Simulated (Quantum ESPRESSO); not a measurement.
K3BiCl6, space group I4/mmm (No. 139):

```
BiK3Cl6
1.0
    0.00000     5.67670     5.50809
    5.67670     0.00000     5.50809
    5.67670     5.67670     0.00000
K Bi Cl
3 1 6
Direct
  0.75000   0.75000   0.75000
  0.25000   0.25000   0.25000
  0.50000   0.50000   0.50000
  0.00000   0.00000   0.00000
  0.76120   0.23880   0.23880
  0.23880   0.76120   0.76120
  0.23880   0.76120   0.23880
  0.76120   0.23880   0.76120
  0.24186   0.24186   0.75814
  0.75814   0.75814   0.24186
```
The cell was made here from a computed Materials Project entry: strained by -2 % along the cube axis and by +1 % across it, atoms relaxed (PBE without dispersion, pw.x of a modified build of Quantum ESPRESSO, symmetry kept). The parent is K3BiCl6 in Fm-3m; whether this form has been observed was not checked. Stability against distortions was not tested.

```tsv
site	Wyckoff letter	site symmetry
K1	d	-4m2
K2	b	4/mmm
Bi	a	4/mmm
Cl1	h	m2m
Cl2	e	4mm
```

Cores are frozen. Against all-electron runs on small test molecules, this scheme's |Vzz| missed by +10 % on K, −3 to −9 % on Cl. Bi had no test against all-electron runs. Spin–orbit coupling is left out, a limit on Bi.

### Question
Where does symmetry force the field gradient to vanish or to be axial, and what does PBE PAW (JTH datasets; density from pw.x of Quantum ESPRESSO, gradients reconstructed from it by a script) give?

### Answer
| site | by symmetry | Vzz (a.u.) | η_Q |
|---|---|---|---|
| K1 | axial, η = 0 (an axis of order 3 or more) | under 0.02 | – |
| K2 | axial, η = 0 (an axis of order 3 or more) | -0.096 | 0.00 |
| Bi | axial, η = 0 (an axis of order 3 or more) | -0.520 | 0.00 |
| Cl1 | η is free | 0.820 | 0.06 |
| Cl2 | axial, η = 0 (an axis of order 3 or more) | 0.779 | 0.00 |
